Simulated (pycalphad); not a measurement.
Computed with pycalphad from the COST 507 light-alloy database (1999), at 1 atm. The data set is of 1999 and partly superseded. Kinetics are ignored, which matters at the lower temperatures.

Molar enthalpy of Mg-0.91Cu-0.3Zn (at.%) in equilibrium (SER reference):

| T (°C) | H (kJ/mol) | phases |
|---|---|---|
| 777 | 30.28 | liquid |
| 727 | 28.57 | liquid |
| 677 | 26.86 | liquid |
| 652 | 26.00 | liquid |
| 627 | 20.30 | hcp + liquid |
| 577 | 16.26 | hcp + liquid |
| 527 | 14.30 | hcp + liquid |
| 477 | 12.63 | hcp + liquid |
| 452 | 11.38 | hcp + CUMG2 |
| 427 | 10.64 | hcp + CUMG2 |
| 377 | 9.19 | hcp + CUMG2 |
| 327 | 7.76 | hcp + CUMG2 + LAVES_C15 |
| 277 | 6.35 | hcp + CUMG2 + LAVES_C15 |
| 227 | 4.97 | hcp + CUMG2 + LAVES_C15 |
| 177 | 3.61 | hcp + CUMG2 + LAVES_C15 |
| 127 | 2.29 | hcp + CUMG2 + LAVES_C15 |
| 77 | 0.99 | hcp + CUMG2 + LAVES_C15 |

Cooling from 652 °C to 452 °C, across the freezing range, releases 14.6 kJ/mol, or 590 J/g. The slope is 34 J/(mol K) in the liquid and 30 J/(mol K) just below the solidus, where it includes any heat of precipitation. Liquidus 640 °C, solidus 458 °C. Changes were sought between steps of 25 K, so a narrower field can be missed.

Database names, with the compositions (at.%) that they take in these runs: CUMG2: Mg 67 Cu 33; LAVES_C15: Zn 33-36 Mg 33 Cu 30-33.
